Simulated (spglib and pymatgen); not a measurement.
## NaIrO3 in Cmcm

Space group Cmcm (No. 63); a = 3.0771 Å, b = 10.1441 Å, c = 7.1617 Å, α = β = γ = 90.00°

```json
[
 {"atom": "Na", "site": "4c", "symmetry": "m2m", "x": "0.0000", "y": "0.2484", "z": "0.7500"},
 {"atom": "Ir", "site": "4b", "symmetry": "2/m..", "x": "0.0000", "y": "0.5000", "z": "0.0000"},
 {"atom": "O", "site": "4c", "symmetry": "m2m", "x": "0.0000", "y": "0.4254", "z": "0.2500"},
 {"atom": "O", "site": "8f", "symmetry": "m..", "x": "0.0000", "y": "0.1159", "z": "0.0596"}
]
```

Describe the stacking of atomic layers parallel to (110) and the surface mesh of an ideal cut.

Surface mesh 5.300 Å × 7.162 Å, angle 90.0°, area 37.96 Å². The stacking repeats (up to a lateral shift) every 2.945 Å. Layers (atoms within 0.1 Å grouped), per mesh:

```tsv
layer	height (Å)	atoms	gap to next (Å)
1	0.00	O2	0.39
2	0.39	Na	0.52
3	0.91	O	0.22
4	1.13	Ir2	0.22
5	1.35	O	0.52
6	1.87	Na	0.39
7	2.26	O2	0.68
```

The structure is the DFT-relaxed one (GGA, GGA+U or r2SCAN) of Materials Project entry mp-1079568. By spglib and pymatgen, symprec 0.01 Å.
